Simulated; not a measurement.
Vertical singlet–triplet gap (eV) of eight compounds of closed-shell metals: PBE beside CAM-B3LYP, computed with an electronic-structure code for isolated molecules in the bases named; differences from unrounded values. The eight are the first of their class met in an unordered collection, after screening for sound electronic states; none was chosen by its value. Functionals give these values as differences of separate SCF runs (ΔSCF), EOM-CCSD as a root; each molecule has one DFT geometry for both levels.

```csv
molecule,basis,CAM-B3LYP,PBE,difference
"CH₅AlOSe, SMILES C[O][AlH][SeH]",def2-SVPD,5.33,4.80,-0.53
"BrGaH3NO, SMILES [Br][Ga]([NH2])[OH]",def2-SVPD,5.29,4.64,-0.66
"Ga(SH)3 (GaH3S3), SMILES [SH][Ga]([SH])[SH]",def2-SVPD,5.14,4.32,-0.82
"Al(Br)(Me)2 (C2H6AlBr), SMILES [CH3][Al]([CH3])[Br]",def2-SVPD,5.59,4.77,-0.82
"Al(OH)3(NH3) (AlH6NO3), SMILES N.[OH][Al]([OH])[OH] (of its parts, which are bonded in the computed structure), neutral, multiplicity 1",def2-SVPD,6.90,5.55,-1.36
"Be(OSiH3)2 (BeH6O2Si2), SMILES [SiH3][O][Be][O][SiH3]",def2-SVPD,7.20,5.95,-1.25
"Al(AsH2)(Me)(OH) (CH6AlAsO), SMILES [AsH2][Al]([CH3])[OH]",def2-SVPD,4.94,4.50,-0.44
"Ga(H)2(F)(MeCN) (C₂H₅FGaN), SMILES CC#N.[F][GaH2] (of its parts, which are bonded in the computed structure), neutral, multiplicity 1",def2-SVPD,6.60,5.63,-0.97
```

PBE lies below CAM-B3LYP in 8 and above it in 0 of the eight; the mean signed difference is -0.86 and the largest -1.36 eV.
